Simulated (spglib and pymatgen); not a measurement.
Film: RbFeF4, P4/mmm (No. 123), a = b = 3.8941 Å, c = 6.3781 Å, α = β = γ = 90.00°.

Substrate: AlN, P6₃mc (No. 186), a = b = 3.1286 Å, c = 5.0170 Å, α = β = 90.00°, γ = 120.00°; face (100).

Task: Find a small coincidence cell for low-index faces of RbFeF4 on AlN (100), and its misfit.

Result: One answer among several that fit: lattice matching after Zur and McGill, cells up to 250 Å², about 3 % in length and 1 % in angle, strain as put on the film; geometry alone, chemistry at the interface ignored.

```
film face  film meshes  substrate meshes  area (Å²)  side 1 (Å)  side 2 (Å)  angle (°)  strain 1 (%)  strain 2 (%)
---------  -----------  ----------------  ---------  ----------  ----------  ---------  ------------  ------------
(001)               12                12      188.4       11.83       16.43       75.8          +1.2          +2.3
(100)                5                 8      125.6       10.03       13.48       68.2          -0.3          +1.3
(110)             none                 –          –           –           –          –             –             –
(101)                8                15      235.4        8.02       29.56       83.2          +3.0          -1.9
```

AlN: The structure is the DFT-relaxed one (GGA, GGA+U or r2SCAN) of Materials Project entry mp-661.

Structure: Materials Project mp-556646, relaxed with DFT. Analysis: spglib and pymatgen, 0.01 Å.
